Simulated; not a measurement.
**Ir(100) / 1 layer Ag(100) / Ir(100): resistance against film thickness**

Aim: what a thin film of another metal adds to the resistance, first Ir(100) / 1 layer Ag(100) / Ir(100).

Calculated with an electronic-structure code; plane-wave DFT, LDA, PAW files; ballistic transport by layer matching (Landauer), zero bias; PAW set soft_1.

Report form: the programs' logs are mostly left out.

## Step 1: The starting structure

The cell holds 10 atoms: 9 Ir and 1 Ag. Cell: a = 2.715 Å, b = 2.715 Å, c = 19.592 Å, α = 90.0°, β = 90.0°, γ = 90.0°. It derives from Ir and Ag. Regions: lead, 9 atoms (9 Ir); films, 1 atom (1 Ag). The structure is stacked along c, and the current runs across the ab planes.

Coordinates:

```cif
data_structure
_symmetry_space_group_name_H-M 'P 1'
_symmetry_Int_Tables_number 1
_cell_length_a 2.7149
_cell_length_b 2.7149
_cell_length_c 19.5915
_cell_angle_alpha 90.000
_cell_angle_beta 90.000
_cell_angle_gamma 90.000
_cell_volume 144.40
loop_
_atom_site_label
_atom_site_type_symbol
_atom_site_fract_x
_atom_site_fract_y
_atom_site_fract_z
_atom_site_occupancy
Ir1 Ir 0.00000 0.00000 0.04899 1
Ir2 Ir 0.50000 0.50000 0.14698 1
Ir3 Ir 0.00000 0.00000 0.24497 1
Ir4 Ir 0.50000 0.50000 0.34295 1
Ag5 Ag 0.00000 0.00000 0.45101 1
Ir6 Ir 0.50000 0.50000 0.55906 1
Ir7 Ir 0.00000 0.00000 0.65705 1
Ir8 Ir 0.50000 0.50000 0.75503 1
Ir9 Ir 0.00000 0.00000 0.85302 1
Ir10 Ir 0.50000 0.50000 0.95101 1
```

## Step 2: With 1 layer

The film is laid into the lead at the lead's in-plane lattice, and the cell closes on the lead's own image. The mesh across the current, 26×26, is finer than the density's, because channels open and close sharply across the zone. Energies from -1 to 1 eV in steps of 0.036 eV cover the slope of the Fermi function at 300 K, so the program can form a conductance.

input.yaml reads:

```yaml
crystal:
  lattice:
    - [2.7148657757, 0.0, 0.0]
    - [0.0, 2.7148657757, 0.0]
    - [0.0, 0.0, 19.5915066734]
  atoms:
    - { symbol: Ir, position: [0.0, 0.0, 0.0489931691] }
    - { symbol: Ir, position: [0.5, 0.5, 0.1469795074] }
    - { symbol: Ir, position: [0.0, 0.0, 0.2449658457] }
    - { symbol: Ir, position: [0.5, 0.5, 0.3429521839] }
    - { symbol: Ag, position: [0.0, 0.0, 0.4510068309] }
    - { symbol: Ir, position: [0.5, 0.5, 0.5590614778] }
    - { symbol: Ir, position: [0.0, 0.0, 0.6570478161] }
    - { symbol: Ir, position: [0.5, 0.5, 0.7550341543] }
    - { symbol: Ir, position: [0.0, 0.0, 0.8530204926] }
    - { symbol: Ir, position: [0.5, 0.5, 0.9510068309] }
kpoints:
  mp_grid: { grid: [14, 14, 2] }
hamiltonian:
  xc: lda
  pseudopotentials: { kind: paw, paw: { folder: soft_1 }, xc_functional: pbe }
scf:
  occupations: { method: fermi_dirac, width: 0.1 }
output:
  transmission: { leads: [[0, 1]], kmesh: [26, 26], e_range: [-1.0, 1.0], de: 0.036 }
  write_potential: true
  write_density: true
  volumetric_format: npy
  elf: true
```

The run is started by

```sh
$ dft run input.yaml --threads 4 --pin off --max-ram 8192MiB --backend cpu --events-out ev --progress --plain --runs-dir out
```

Wall time 1.9 min (4 threads of AMD EPYC 7B13 (Zen 3), shared host); peak memory 1.1 GiB.

Numbers from this step:

```yaml
free_energy: -112438.3007 eV
energy_at_zero_smearing: -112438.1471 eV
fermi_energy: 24.30 eV
cell_area: 7.370 Å²
step_of_the_lead_s_potential: 3.6 meV
ballistic_conductance_of_the_lead: 2.01e15 S/m²
estimated_errors_of_the_lead_s_conductance: 0, 5.8, 0.9 % (band edges, k-mesh, distance from neutral)
lead_conductance_per_cell: 1.908 G₀
conductance_of_the_junction: 7.92e14 S/m²
junction_conductance_per_cell: 0.7530 G₀
estimated_errors_of_the_junction_s_conductance: 0.2, 0.3, 6.1, 1.6, 0.9 % (energy step, band edges, k-mesh, leads' steps, distance from neutral)
area_resistance_that_the_stack_adds_contact_term_taken_off_spin_by_spin: 0.7650 fΩ m²
```

Per spin. Table of transmission, zone mean by energy, zero at the Fermi level:

| energy (eV) | transmission, zone mean |
| --- | --- |
| -1.000 | 0.683 |
| -0.928 | 0.636 |
| -0.856 | 0.599 |
| -0.820 | 0.630 |
| -0.784 | 0.604 |
| -0.712 | 0.558 |
| -0.676 | 0.549 |
| -0.604 | 0.585 |
| -0.532 | 0.613 |
| -0.460 | 0.604 |
| -0.388 | 0.650 |
| -0.316 | 0.672 |
| -0.244 | 0.718 |
| -0.172 | 0.735 |
| -0.100 | 0.751 |
| -0.028 | 0.736 |
| 0.008 | 0.760 |
| 0.080 | 0.781 |
| 0.116 | 0.802 |
| 0.152 | 0.788 |
| 0.224 | 0.768 |
| 0.296 | 0.768 |
| 0.368 | 0.796 |
| 0.440 | 0.783 |
| 0.512 | 0.773 |
| 0.584 | 0.764 |
| 0.656 | 0.729 |
| 0.692 | 0.744 |
| 0.728 | 0.757 |
| 0.764 | 0.749 |
| 0.836 | 0.687 |
| 0.908 | 0.652 |
| 0.980 | 0.617 |

Per spin. Table of open channels, zone mean, lead by energy, zero at the Fermi level:

energy (eV), open channels, zone mean, lead and a bar from the least value:
```
   -1.000       1.86 ######
   -0.892       1.85 #####
   -0.820       1.77 #
   -0.712       1.76 #
   -0.640       1.74 
   -0.532       1.80 ###
   -0.424       1.88 #######
   -0.352       1.88 ######
   -0.244       1.90 ########
   -0.136       1.80 ###
   -0.064       1.84 #####
    0.008       1.93 #########
    0.044       1.95 ##########
    0.116       2.05 ###############
    0.224       2.05 ###############
    0.332       2.18 #####################
    0.404       2.27 #########################
    0.512       2.27 #########################
    0.620       2.25 ########################
    0.692       2.37 ##############################
    0.800       2.33 ############################
    0.872       2.30 ###########################
    0.980       1.84 #####
```

Transmission over k1 and k2. At 0.0080 eV from the Fermi level.

Ten even steps from '_' (0.00) to '@' (1.70):
```
%%%%==##@@==__::==**==::..__..::==**==::__==@@##==%%
**==++**--======++++++--..__..--++++++======--**++==
@@##**::..==========++==..__..==++==========..::**##
@@@@--..________==::____++++++____::==________..--@@
@@======________++++==============++++________======
____====____********++++++++++++++********____====__
__::====____********++**********++********____====::
++==++====++**********##%%%%%%##**********++====++==
****++==::++******++++++--==--++++++******++::==++**
====++++__==++++**++..====--====..++**++++==__++++==
::::--==__==++**##++====--++--====++##**++==__==--::
........++==++**%%--==--**##**--==--%%**++==++......
________++==++**%%==--++######++--==%%**++==++______
........++==++**%%--==--**##**--==--%%**++==++......
::::--==__==++**##++====--++--====++##**++==__==--::
====++++__==++++**++..====--====..++**++++==__++++==
****++==::++******++++++--==--++++++******++::==++**
++==++====++**********##%%%%%%##**********++====++==
__::====____********++**********++********____====::
____====____********++++++++++++++********____====__
@@======________++++==============++++________======
@@@@--..________==::____++++++____::==________..--@@
@@##**::..==========++==..__..==++==========..::**##
**==++**--======++++++--..__..--++++++======--**++==
%%%%==##@@==__::==**==::..__..::==**==::__==@@##==%%
%%%%**@@@@@@____++**==::..__..::==**++____@@@@@@**%%
```
Columns: k1 (b1) from -0.5 to 0.462; rows upwards: k2 (b2) from -0.5 to 0.462.

Open channels over k1 and k2. At 0.0080 eV from the Fermi level.

Ten even steps from '_' (0.00) to '@' (4.00):
```
@@@@##++++::__::::++++++++++++++++++::::__::++++##@@
@@####++::::::::::::++++++++++++++::::::::::::++####
++++++::::##########::++++++++++::##########::::++++
++++::::::::::::::::::::++@@++::::::::::::::::::::++
++::::##::::::::++++++++++++++++++++++::::::::##::::
____::##::::++++++++++++++++++++++++++++++::::##::__
__::::##::::++++++++++++++++++++++++++++++::::##::::
++::::##::++++++++++++++++++++++++++++++++++::##::::
++++::##::++++++++++++++######++++++++++++++::##::++
++++++::::++++++++++++##########++++++++++++::::++++
++++++++::++++++++++######@@######++++++++++::++++++
++++++++++++++++++######@@@@@@######++++++++++++++++
++++++++@@++++++++####@@@@@@@@@@####++++++++@@++++++
++++++++++++++++++######@@@@@@######++++++++++++++++
++++++++::++++++++++######@@######++++++++++::++++++
++++++::::++++++++++++##########++++++++++++::::++++
++++::##::++++++++++++++######++++++++++++++::##::++
++::::##::++++++++++++++++++++++++++++++++++::##::::
__::::##::::++++++++++++++++++++++++++++++::::##::::
____::##::::++++++++++++++++++++++++++++++::::##::__
++::::##::::::::++++++++++++++++++++++::::::::##::::
++++::::::::::::::::::::++@@++::::::::::::::::::::++
++++++::::##########::++++++++++::##########::::++++
@@####++::::::::::::++++++++++++++::::::::::::++####
@@@@##++++::__::::++++++++++++++++++::::__::++++##@@
@@@@@@++++++____++++++++++++++++++++++____++++++@@@@
```
Columns: k1 (b1) from -0.5 to 0.462; rows upwards: k2 (b2) from -0.5 to 0.462.

Valence density in the ca plane at fractional y = 0.000, with atoms of Ir and Ag within 0.2 Å of it. It is the smooth field of the valence electrons, not physical close to the nuclei.

Ten steps, logarithmic in the rise over the least value, from '0' (0 e/Å³) to '9' (20 e/Å³), each cell a mean:
```
46876310002578752000015898520000147876210012
25664210011366531100013676310001135664210012
12332111111233321111001233100111113332111111
11211111111112111111100111001111111211111111
12221111111122211111100121101111112221111111
24553211111345421111002455210011124553111111
36776310002477742000014787510000146775210012
47887310002678752000015899620000257886310013
```
Columns run along c (16.0 Å, from fractional 0.00 to 0.82 of the cell), rows up along a (2.7 Å). Atoms in or near the plane, at fractional coordinates: Ir at (0.05, 0.00), Ir at (0.24, 0.00), Ag at (0.45, 0.00), Ir at (0.66, 0.00).

ELF in the ca plane at fractional y = 0.000, with atoms of Ir and Ag within 0.2 Å of it. It is the smooth field of the valence electrons, not physical close to the nuclei.

Ten even steps from '0' (0.15) to '9' (0.81), each cell a mean:
```
36556310012565651100003686300000146565210012
24553111111245421111101344201111124553111111
11321122222123212222210121012222212321222222
22222222222222222223320000012322222222222222
21221222222122212223210010012322211221222222
12442121122234312212101233101211213442121121
35665210011456541100002565300001135664210012
46456310002664652000003797410000156456210012
```
Columns run along c (16.0 Å, from fractional 0.00 to 0.82 of the cell), rows up along a (2.7 Å). Atoms in or near the plane, at fractional coordinates: Ir at (0.05, 0.00), Ir at (0.24, 0.00), Ag at (0.45, 0.00), Ir at (0.66, 0.00).

Electrostatic potential energy in the ca plane at fractional y = 0.000, with atoms of Ir and Ag within 0.2 Å of it. With pseudopotentials it is smooth inside the atoms' cores, unlike the true potential.

Values in eV, 5 rows by 16 columns, each cell a mean:
```
-20 -27  24  23 -30 -17  26  25   2   3  26  25 -25 -23  25  22
 12   9  24  24   8  13  24  25  14  17  25  24  10  11  24  24
 22  21  23  24  21  22  23  25  23  24  25  24  22  22  23  24
  1  -4  24  24  -6   3  25  25   7  10  26  25  -3  -1  24  23
-26 -34  24  23 -36 -24  26  25   4   4  26  24 -31 -29  25  21
```
Columns run along c (16.0 Å, from fractional 0.00 to 0.82 of the cell; values clipped at the 3rd and 97th percentile), rows up along a (2.7 Å). Atoms in or near the plane, at fractional coordinates: Ir at (0.05, 0.00), Ir at (0.24, 0.00), Ag at (0.45, 0.00), Ir at (0.66, 0.00).

The lead's potential steps by 3.6 meV from period to period, small in itself. The program estimates the junction's conductance to 6.1 % from the k-mesh, 0.9 % from the leads' distance from neutral and 1.6 % from their steps.

By hand: 1/G − 1/G_lead = 1/0.7915 − 1/2.006 = 0.765 fΩ m² with G in 10¹⁵ S/m².

## Step 3: With 3 layers, k-mesh 14×14×1, film layers 3

The stack now holds 3 film layers; the k-mesh follows the cell, and the energies span -0.27 to 0.27 eV.

System of this step: Ir(100) / 3 layers Ag(100) / Ir(100). The cell holds 12 atoms: 9 Ir and 3 Ag. Its edges and angles: a = 2.715 Å, b = 2.715 Å, c = 24.220 Å, α = 90.0°, β = 90.0°, γ = 90.0°. It derives from Ir and Ag. Regions: lead, 9 atoms (9 Ir); films, 3 atoms (3 Ag). The structure is stacked along c, and the current runs across the ab planes.

input.yaml reads:

```yaml
crystal:
  lattice:
    - [2.7148657757, 0.0, 0.0]
    - [0.0, 2.7148657757, 0.0]
    - [0.0, 0.0, 24.2199200202]
  atoms:
    - { symbol: Ir, position: [0.0, 0.0, 0.0396306016] }
    - { symbol: Ir, position: [0.5, 0.5, 0.1188918047] }
    - { symbol: Ir, position: [0.0, 0.0, 0.1981530078] }
    - { symbol: Ir, position: [0.5, 0.5, 0.2774142109] }
    - { symbol: Ag, position: [0.0, 0.0, 0.3648196744] }
    - { symbol: Ag, position: [0.5, 0.5, 0.4603693984] }
    - { symbol: Ag, position: [0.0, 0.0, 0.5559191225] }
    - { symbol: Ir, position: [0.5, 0.5, 0.643324586] }
    - { symbol: Ir, position: [0.0, 0.0, 0.7225857891] }
    - { symbol: Ir, position: [0.5, 0.5, 0.8018469922] }
    - { symbol: Ir, position: [0.0, 0.0, 0.8811081953] }
    - { symbol: Ir, position: [0.5, 0.5, 0.9603693984] }
kpoints:
  mp_grid: { grid: [14, 14, 1] }
hamiltonian:
  xc: lda
  pseudopotentials: { kind: paw, paw: { folder: soft_1 }, xc_functional: pbe }
scf:
  occupations: { method: fermi_dirac, width: 0.1 }
output:
  transmission:
    leads: [[0, 1]]
    kmesh: [26, 26]
    e_range: [-0.27, 0.27]
    de: 0.036
  write_potential: true
  write_density: true
  volumetric_format: npy
```

The job ended after 58 s (4 threads; peak memory 1.1 GiB; 3.5 min of CPU time).

Numbers from this step:

```yaml
free_energy: -127354.5604 eV
energy_at_zero_smearing: -127354.3996 eV
fermi_energy: 22.85 eV
step_of_the_lead_s_potential: 6.5 meV
estimated_errors_of_the_lead_s_conductance: 0, 5.9, 0.6 % (band edges, k-mesh, distance from neutral)
lead_conductance_per_cell: 1.914 G₀
conductance_of_the_junction: 4.78e14 S/m²
junction_conductance_per_cell: 0.4548 G₀
estimated_errors_of_the_junction_s_conductance: 0.2, 0, 9.4, 3.6, 0.4 % (energy step, band edges, k-mesh, leads' steps, distance from neutral)
area_resistance_that_the_stack_adds_contact_term_taken_off_spin_by_spin: 1.595 fΩ m²
```

Per spin. Table of transmission, zone mean by energy, zero at the Fermi level:

| energy (eV) | transmission, zone mean |
| --- | --- |
| -0.270 | 0.425 |
| -0.234 | 0.445 |
| -0.198 | 0.450 |
| -0.162 | 0.467 |
| -0.126 | 0.451 |
| -0.090 | 0.451 |
| -0.054 | 0.449 |
| -0.018 | 0.449 |
| 0.018 | 0.451 |
| 0.054 | 0.460 |
| 0.090 | 0.469 |
| 0.126 | 0.498 |
| 0.162 | 0.493 |
| 0.198 | 0.505 |
| 0.234 | 0.524 |
| 0.270 | 0.538 |

The conductance of the junction is 4.8e14 S/m², 40 % under the 7.9e14 S/m² of the last finished run.

## Step 4: With 5 layers, k-mesh 14×14×1, film layers 5

The stack now holds 5 film layers; the k-mesh follows the cell, and the energies span -0.27 to 0.27 eV.

System of this step: Ir(100) / 5 layers Ag(100) / Ir(100). The cell holds 14 atoms: 9 Ir and 5 Ag. Its edges and angles: a = 2.715 Å, b = 2.715 Å, c = 28.848 Å, α = 90.0°, β = 90.0°, γ = 90.0°. It derives from Ir and Ag. Regions: lead, 9 atoms (9 Ir); films, 5 atoms (5 Ag). The structure is stacked along c, and the current runs across the ab planes.

input.yaml, the sections that differ from step 3:

```yaml
crystal:
  lattice:
    - [2.7148657757, 0.0, 0.0]
    - [0.0, 2.7148657757, 0.0]
    - [0.0, 0.0, 28.848333367]
  atoms:
    - { symbol: Ir, position: [0.0, 0.0, 0.0332722861] }
    - { symbol: Ir, position: [0.5, 0.5, 0.0998168582] }
    - { symbol: Ir, position: [0.0, 0.0, 0.1663614303] }
    - { symbol: Ir, position: [0.5, 0.5, 0.2329060024] }
    - { symbol: Ag, position: [0.0, 0.0, 0.3062881735] }
    - { symbol: Ag, position: [0.5, 0.5, 0.3865079437] }
    - { symbol: Ag, position: [0.0, 0.0, 0.4667277139] }
    - { symbol: Ag, position: [0.5, 0.5, 0.5469474841] }
    - { symbol: Ag, position: [0.0, 0.0, 0.6271672543] }
    - { symbol: Ir, position: [0.5, 0.5, 0.7005494255] }
    - { symbol: Ir, position: [0.0, 0.0, 0.7670939976] }
    - { symbol: Ir, position: [0.5, 0.5, 0.8336385697] }
    - { symbol: Ir, position: [0.0, 0.0, 0.9001831418] }
    - { symbol: Ir, position: [0.5, 0.5, 0.9667277139] }
# kpoints, hamiltonian, scf, output: as in step 3
```

It took 65 s on 4 threads; peak memory 1.4 GiB.

Numbers from this step:

```
free energy                                                                : -142270.8018 eV
energy at zero smearing                                                    : -142270.6297 eV
Fermi energy                                                               : 21.89 eV
step of the lead's potential                                               : 3.4 meV
conductance of the junction                                                : 4.69e14 S/m²
junction conductance per cell                                              : 0.4465 G₀
estimated errors of the junction's conductance                             : 0.3, 0, 8.3, 2.3, 0.8 % (energy step, band edges, k-mesh, leads' steps, distance from neutral)
area resistance that the stack adds (contact term taken off, spin by spin) : 1.634 fΩ m²
```

Per spin. Table of transmission, zone mean by energy, zero at the Fermi level:

| energy (eV) | transmission, zone mean |
| --- | --- |
| -0.270 | 0.374 |
| -0.234 | 0.389 |
| -0.198 | 0.405 |
| -0.162 | 0.424 |
| -0.126 | 0.428 |
| -0.090 | 0.429 |
| -0.054 | 0.433 |
| -0.018 | 0.438 |
| 0.018 | 0.444 |
| 0.054 | 0.474 |
| 0.090 | 0.469 |
| 0.126 | 0.490 |
| 0.162 | 0.491 |
| 0.198 | 0.489 |
| 0.234 | 0.497 |
| 0.270 | 0.492 |

The conductance of the junction is 4.7e14 S/m², 1.8 % under the 4.8e14 S/m² of the last finished run, within the error estimates, leads' steps apart, of 9.4 and 8.3 %.

[end of part 1 of 2]

[Logs are printed without paths, hosts, clocks, repeated set-up lines and the standing remarks that a program may print on its own settings, such as how far it seeks lower states.]

[Hosts, paths, dates, database ids (printed as entryN), source tags and the programs' standing remarks are cut or masked in the printed files.]
